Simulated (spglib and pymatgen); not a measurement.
Space group Cmcm (No. 63); a = 3.9593 Å, b = 10.9191 Å, c = 7.3173 Å, α = β = γ = 90.00°

| atom | site | symmetry | x | y | z |
|---|---|---|---|---|---|
| Y | 4c | m2m | 0.0000 | 0.5436 | 0.2500 |
| Si | 4c | m2m | 0.0000 | 0.2657 | 0.2500 |
| Re | 8f | m.. | 0.0000 | 0.1738 | 0.5608 |
| C | 4a | 2/m.. | 0.0000 | 0.0000 | 0.0000 |

The cell is strained by -3 % along [001]; perpendicular directions and fractional coordinates are kept.

Problem. Give the symmetry of the changed crystal and its independent sites.

Solution. Orthorhombic, point group mmm (order 8, from 8), Pearson symbol oS20. Geometry alone; nothing is said of energy. Sites in one of the equivalent settings:

Space group Cmcm (No. 63); a = 3.9593 Å, b = 10.9191 Å, c = 7.0978 Å, α = 90.00°, β = 90.00°, γ = 90.00°

```csv
atom,site,symmetry,x,y,z
Y,4c,m2m,0.0000,0.5436,0.2500
Si,4c,m2m,0.0000,0.2657,0.2500
Re,8f,m..,0.0000,0.1738,0.5608
C,4a,2/m..,0.0000,0.0000,0.0000
```

Coordinates from mp-1205734 of the Materials Project (computed, not measured). (spglib and pymatgen; tolerance 0.01 Å.)
